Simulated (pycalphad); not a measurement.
Source of the numbers: pycalphad with the COST 507 light-alloy database (1999); pressure 1 atm. The database dates from 1999; later assessments differ in places, in temperatures and in the compounds included. Phase fractions are per mole of atoms. Diffusion is slow at the low end, where real alloys seldom reach equilibrium.

Question: Give the equilibrium state of Mo-70.17Ti (wt.%) at 700 K.

Answer: 
```
T = 700.00 K, P = 101325 Pa, N = 1 mol of atoms
G = -27354 J/mol, H = 13018 J/mol, S = 57.67 J/(mol K)  (SER reference)
chemical potentials (J/mol): Mo -30101, Ti -26771
phase             fraction      x(Mo)      x(Ti)
HCP_A3              0.5487     0.0023     0.9977
BCC_A2              0.4513     0.3849     0.6151
```

Question: Give the equilibrium state of Mo-70.17Ti (wt.%) at 2050 K.

Answer: 
```
T = 2050.00 K, P = 101325 Pa, N = 1 mol of atoms
G = -135485 J/mol, H = 60166 J/mol, S = 95.44 J/(mol K)  (SER reference)
chemical potentials (J/mol): Mo -145201, Ti -133424
phase             fraction      x(Mo)      x(Ti)
BCC_A2              0.9398     0.1783     0.8217
LIQUID              0.0602     0.1234     0.8766
```

BCC_A2 is bcc; HCP_A3 is hcp.
